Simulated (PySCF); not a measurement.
Gas-phase reaction: 2 SiH2 + HF ⇌ Si2H5 + F

Computed with PySCF (xtb for GFN2) and rigid-rotor harmonic-oscillator thermochemistry at 1 bar. † marks an energy on the PBE0/def2-TZVP geometry and frequencies; other levels use their own. MP2 freezes the core. 6-31G* has spherical d functions here. Open shells (unrestricted): Si2H5 (multiplicity 2), F (multiplicity 2, electronic degeneracy 6); the rest are closed-shell singlets. GFN2 has no spin-polarisation term. Spin-orbit splitting is ignored; it lowers the true energy and changes the entropy of F. B3LYP is the form with VWN-RPA correlation. Si2H5: computed as isolated molecules; such fragments, hydroxides, amides, oligomers or adducts are transient or little studied in the gas. MP2 isn't extrapolated to the basis-set limit; its ΔH°(298 K) is 9.8 kJ in def2-SVP and 37.8 kJ in def2-TZVPP. The harmonic model lacks anharmonicity and excited electronic states, which grow with temperature; levels with a mode under 35 cm⁻¹ are left out. Internal rotation in Si2H5 is treated as a harmonic vibration of one conformer, which makes the entropy rough.

| level | ΔE electronic, kJ | ΔH°(298 K), kJ | ΔS°(298 K), J/K | ΔG°(1400 K), kJ |
|---|---|---|---|---|
| B3LYP/6-31G* | -17 | -5 | -137 | 174 |
| GFN2-xTB | 13 | 23 | -131 | 190 |
| MP2/def2-SVP† | -1 | 10 | -136 | 187 |
| PBE0/def2-QZVP† | -13 | -3 | -136 | 175 |
| r2SCAN/def2-TZVP† | -42 | -32 | -136 | 146 |
ΔH° is lowest at r2SCAN/def2-TZVP† and highest at GFN2-xTB. No reference value is set beside these.
